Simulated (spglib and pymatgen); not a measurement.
Pt$_{3}$Pb has the cubic space group Pm-3m (No. 221), the Cu3Au type structure, Pearson symbol cP4. Cell: a = b = c = 4.100 Å, α = β = γ = 90.00°. Pt on 3c is surrounded by 8 Pt at 2.899 Å and 4 Pb at 2.899 Å (cuboctahedral). Pb on 1a is coordinated by 12 Pt at 2.899 Å (cuboctahedral). (Neighbours: up to the widest gap in distance over summed covalent radii, below 1.35, at either atom.)

List the strongest reflections for neutron radiation (λ = 1.5401 Å).

Simulated powder pattern, neutron, λ = 1.5401 Å (kinematic, ideal powder, no thermal factors, coherent scattering alone; the 30 strongest lines at most, above 1 %, up to 2θ = 90°):

```json
[
 {"2θ (°)": "37.97", "d (Å)": "2.367", "I/Imax (%)": "100", "hkl": "(111)"},
 {"2θ (°)": "44.13", "d (Å)": "2.050", "I/Imax (%)": "57", "hkl": "(200)"},
 {"2θ (°)": "64.18", "d (Å)": "1.449", "I/Imax (%)": "63", "hkl": "(220)"},
 {"2θ (°)": "77.07", "d (Å)": "1.236", "I/Imax (%)": "99", "hkl": "(311)"},
 {"2θ (°)": "81.18", "d (Å)": "1.183", "I/Imax (%)": "31", "hkl": "(222)"}
]
```

Structure: Materials Project mp-20828, relaxed with DFT. By spglib and pymatgen, symprec 0.01 Å.
